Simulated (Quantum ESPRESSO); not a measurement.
Cs2NaGaH6, space group Fm-3m (No. 225):

```yaml
crystal:
  lattice:
    - [0.00000, 4.30544, 4.30544]
    - [4.30544, 0.00000, 4.30544]
    - [4.30544, 4.30544, 0.00000]
  atoms:
    - { symbol: Cs, position: [0.25000, 0.25000, 0.25000] }
    - { symbol: Cs, position: [0.75000, 0.75000, 0.75000] }
    - { symbol: Na, position: [0.50000, 0.50000, 0.50000] }
    - { symbol: Ga, position: [0.00000, 0.00000, 0.00000] }
    - { symbol: H, position: [0.20988, 0.79012, 0.79012] }
    - { symbol: H, position: [0.79012, 0.20988, 0.20988] }
    - { symbol: H, position: [0.79012, 0.20988, 0.79012] }
    - { symbol: H, position: [0.20988, 0.79012, 0.20988] }
    - { symbol: H, position: [0.79012, 0.79012, 0.20988] }
    - { symbol: H, position: [0.20988, 0.20988, 0.79012] }
```
Geometry: a computed entry of the Materials Project; it was not checked against measured cells. It is Cs2NaGaH6 in Fm-3m; whether this form has been observed was not checked. Stability against distortions was not tested.

```
site  Wyckoff letter  site symmetry
----  --------------  -------------
Cs                 c           -43m
Na                 b           m-3m
Ga                 a           m-3m
H                  e            4mm
```

Cores are frozen. Against all-electron runs on small test molecules, this scheme's |Vzz| missed by −3 to +1 % on H.

### Question
Where does symmetry force the field gradient to vanish or to be axial, and what does a PBE PAW density (pw.x of a modified build of Quantum ESPRESSO, JTH datasets) with the all-electron reconstruction of Petrilli and co-workers give?

### Answer
| site | by symmetry | Vzz (a.u.) | η_Q |
|---|---|---|---|
| Cs | vanishes (cubic site) | 0 | – |
| Na | vanishes (cubic site) | 0 | – |
| Ga | vanishes (cubic site) | 0 | – |
| H | axial, η = 0 (an axis of order 3 or more) | 0.045 | 0.00 |
